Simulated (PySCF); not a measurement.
Gas-phase reaction: SiCl₂F₂ + 2 SiH₂F₂ ⇌ 2 SiH₂F + SiF₄ + 2 Cl

Method: PySCF energies (xtb for GFN2) plus ideal-gas RRHO corrections (1 bar). † marks an energy on the PBE0/def2-TZVP geometry and frequencies; other levels use their own. CCSD(T) freezes the core. Open shells (unrestricted): SiH₂F (multiplicity 2), Cl (multiplicity 2, electronic degeneracy 6); the rest are closed-shell singlets. GFN2 has no spin-polarisation term. Spin-orbit splitting is ignored; it lowers the true energy and changes the entropy of Cl. SiH₂F: computed as isolated molecules; such fragments, hydroxides, amides, oligomers or adducts are transient or little studied in the gas. CCSD(T) isn't extrapolated to the basis-set limit; its ΔH°(298 K) is 871.6 kJ in def2-SVP and 923.6 kJ in def2-TZVPP. The harmonic model lacks anharmonicity and excited electronic states, which grow with temperature; levels with a mode under 35 cm⁻¹ are left out.

ΔH° and ΔS° at 298 K: CCSD(T)/def2-SVP† 872 kJ, 272 J/K; CCSD(T)/def2-TZVPP† 924 kJ, 272 J/K; GFN2-xTB 953 kJ, 268 J/K; HF/def2-TZVP† 713 kJ, 272 J/K.

With the heat capacities included, give log10 K (1 bar) at 800, 1000, 1200, 1400, 2000 K from CCSD(T)/def2-SVP†, CCSD(T)/def2-TZVPP†, GFN2-xTB, HF/def2-TZVP†.


| T (K) | CCSD(T)/def2-SVP† | CCSD(T)/def2-TZVPP† | GFN2-xTB | HF/def2-TZVP† |
|---|---|---|---|---|
| 800 | -42.6 | -46.0 | -48.2 | -32.2 |
| 1000 | -31.2 | -33.9 | -35.8 | -22.9 |
| 1200 | -23.6 | -25.9 | -27.5 | -16.7 |
| 1400 | -18.2 | -20.1 | -21.6 | -12.3 |
| 2000 | -8.5 | -9.8 | -11.0 | -4.3 |
